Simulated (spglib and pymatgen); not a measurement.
```cif
data_Au4Ho4In2
_chemical_formula_sum 'Ho4 In2 Au4'
_space_group_name_H-M_alt 'P4/mbm'
_space_group_IT_number 127
_space_group_name_Hall '-P 4 2ab'
_cell_length_a 7.86675
_cell_length_b 7.86675
_cell_length_c 3.70604
_cell_angle_alpha 90.000
_cell_angle_beta 90.000
_cell_angle_gamma 90.000
loop_
_atom_site_label
_atom_site_type_symbol
_atom_site_symmetry_multiplicity
_atom_site_Wyckoff_symbol
_atom_site_fract_x
_atom_site_fract_y
_atom_site_fract_z
_atom_site_occupancy
Ho1 Ho 4 h 0.16994 0.33006 0.50000 1
In1 In 2 a 0.00000 0.00000 0.00000 1
Au1 Au 4 g 0.37138 0.12862 0.00000 1
```

Task: Do the factor-group analysis of the Γ-point phonons.

Result: Point group 4/mmm, 10 atoms in the primitive cell, 30 modes. Γ = 2A1g + 2A2g + 2B1g + 2B2g + 2Eg + A1u + 3A2u + 2B1u + 6Eu. Acoustic: A2u + Eu. IR active: 2A2u + 5Eu. Raman active: 2A1g + 2B1g + 2B2g + 2Eg. Silent: 2A2g + A1u + 2B1u. (Labels as in phonopy's character tables, standard setting.)

Coordinates from mp-1080710 of the Materials Project (computed, not measured). Analysis: spglib and pymatgen, 0.01 Å.
